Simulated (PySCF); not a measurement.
Gas-phase reaction: 4 SiH2ClNH2 + 2 SiCl = N2 + 2 Si2H6 + 2 SiCl3NH2

Energies from PySCF, thermal terms from the rigid-rotor harmonic-oscillator model, ideal gas at 1 bar. † marks an energy on the PBE0/def2-TZVP geometry and frequencies. MP2 freezes the core. Open shells (unrestricted): SiCl (multiplicity 2, electronic degeneracy 4); the rest are closed-shell singlets. Spin-orbit splitting is ignored; it lowers the true energy and changes the entropy of SiCl. SiH2ClNH2, SiCl3NH2: computed as isolated molecules; such fragments, hydroxides, amides, oligomers or adducts are transient or little studied in the gas. MP2 isn't extrapolated to the basis-set limit; its ΔH°(298 K) is -452.3 kJ in def2-SVP and -405.0 kJ in def2-TZVPP. The harmonic model lacks anharmonicity and excited electronic states, which grow with temperature; levels with a mode under 35 cm⁻¹ are left out. Internal rotation in SiH2ClNH2, Si2H6, SiCl3NH2 is treated as a harmonic vibration of one conformer, which makes the entropy rough.

ΔH° and ΔS° at 298 K: HF/def2-TZVP† -314 kJ, -195 J/K; M06-2X/def2-TZVP† -351 kJ, -195 J/K; MP2/def2-SVP† -452 kJ, -195 J/K; PBE/def2-TZVP† -363 kJ, -195 J/K.

Problem. With the heat capacities included, give log10 K (1 bar) at 500, 600, 1200, 1600, 1800 K from HF/def2-TZVP†, M06-2X/def2-TZVP†, MP2/def2-SVP†, PBE/def2-TZVP†.

Solution. 
| T (K) | HF/def2-TZVP† | M06-2X/def2-TZVP† | MP2/def2-SVP† | PBE/def2-TZVP† |
|---|---|---|---|---|
| 500 | 22.8 | 26.6 | 37.2 | 27.9 |
| 600 | 17.4 | 20.7 | 29.5 | 21.7 |
| 1200 | 4.4 | 6.0 | 10.4 | 6.5 |
| 1600 | 1.2 | 2.5 | 5.8 | 2.8 |
| 1800 | 0.2 | 1.3 | 4.3 | 1.7 |
